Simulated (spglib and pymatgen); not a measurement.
```
CELL_PARAMETERS angstrom
     10.87467    -2.09279     0.00000
     10.87467     2.09279     0.00000
     -2.41712     0.00000     7.90352
ATOMIC_POSITIONS crystal
  Ba 0.07596 0.07596 0.68827
  Ba 0.92404 0.92404 0.31173
  Ba 0.74290 0.74290 0.68662
  Ba 0.25710 0.25710 0.31338
  Ba 0.41056 0.41056 0.68982
  Ba 0.58944 0.58944 0.31018
  Br 0.66662 0.66662 0.00001
  Br 0.33338 0.33338 0.99999
  N  0.50000 0.50000 0.50000
  N  0.16651 0.16651 0.49988
  N  0.83349 0.83349 0.50012
  Cl 0.00000 0.00000 0.00000
```

**Question.** Give it as an XYZ file.

**Answer.** 
```xyz
12
Lattice="10.8747 -2.0928 0.0000 10.8747 2.0928 0.0000 -2.4171 0.0000 7.9035" Properties=species:S:1:pos:R:3 pbc="T T T"
Ba    -0.0116     0.0000     5.4398
Ba    19.3438     0.0000     2.4638
Ba    14.4979     0.0000     5.4267
Ba     4.8343     0.0000     2.4768
Ba     7.2620     0.0000     5.4520
Ba    12.0702     0.0000     2.4515
Br    14.4985     0.0000     0.0001
Br     4.8337     0.0000     7.9034
N      9.6661     0.0000     3.9518
N      2.4132     0.0000     3.9508
N     16.9190     0.0000     3.9527
Cl     0.0000     0.0000     0.0000
```

Structure: Materials Project mp-1227985, relaxed with DFT. By spglib and pymatgen, symprec 0.01 Å.
